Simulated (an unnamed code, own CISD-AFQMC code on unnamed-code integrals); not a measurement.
H2SSi, SMILES `[SiH]S` (lower singlet; H–Si–S–H torsion 180°) (charge 0, multiplicity 1). This singlet lies 1.55 eV below the relaxed triplet at the level composite: frozen-core CCSD(T) with HF/cc-pV5Z and the correlation energy extrapolated as X^-3 from cc-pVQZ and cc-pV5Z, plus phaseless AFQMC minus CCSD(T) in cc-pVTZ // PBE0-D3(BJ)/def2-TZVP (unnamed code), with a statistical error of ±0.01 eV.

Cartesian coordinates (Å):
SMILES: [SiH]S
```xyz
4

Si     0.8100     0.7251    -0.2063
S     -0.7989    -0.5962     0.1685
H      1.7857    -0.3969     0.1318
H     -1.7968     0.2680    -0.0939
```
Charge 0, multiplicity 1.

Frozen-core energies in cc-pVTZ from the unnamed code at a geometry from PBE0-D3(BJ)/def2-TZVP; the HF reference has <S^2> = 0.00 (restricted, and unstable towards unrestricted orbitals) and the T1 diagnostic is 0.016.

```tsv
level	energy (Ha)	difference from CCSDT(Q) (mHa)
HF	-687.64047	335.14
MP2	-687.92301	52.60
CCSD	-687.95875	16.85
CCSD(T)	-687.97346	2.15
CCSDT	-687.97469	0.92
phaseless AFQMC, CISD trial (own CISD-AFQMC code on the unnamed code integrals; ±0.28 mHa)	-687.97519	0.42
CCSDT(Q)	-687.97560	0.00
```
